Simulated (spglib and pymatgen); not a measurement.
EuGe$_{2}$Ir in Cmcm

Space group Cmcm (No. 63); a = 4.458 Å, b = 17.335 Å, c = 4.267 Å, α = 90.00°, β = 90.00°, γ = 90.00°

```json
[
 {"atom": "Eu", "site": "4c", "symmetry": "m2m", "x": "0.0000", "y": "0.1063", "z": "0.7500"},
 {"atom": "Ge", "site": "4c", "symmetry": "m2m", "x": "0.0000", "y": "0.5410", "z": "0.2500"},
 {"atom": "Ge", "site": "4c", "symmetry": "m2m", "x": "0.0000", "y": "0.2471", "z": "0.2500"},
 {"atom": "Ir", "site": "4c", "symmetry": "m2m", "x": "0.0000", "y": "0.6800", "z": "0.2500"}
]
```

**Question.** Do the factor-group analysis of the Γ-point phonons.

**Answer.** Point group mmm, 8 atoms in the primitive cell, 24 modes. Γ = 4Ag + 4B1g + 4B3g + 4B1u + 4B2u + 4B3u. Acoustic: B1u + B2u + B3u. IR active: 3B1u + 3B2u + 3B3u. Raman active: 4Ag + 4B1g + 4B3g. Silent: none. (Labels as in phonopy's character tables, standard setting.)

Coordinates from mp-613206 of the Materials Project (computed, not measured). (spglib and pymatgen; tolerance 0.01 Å.)
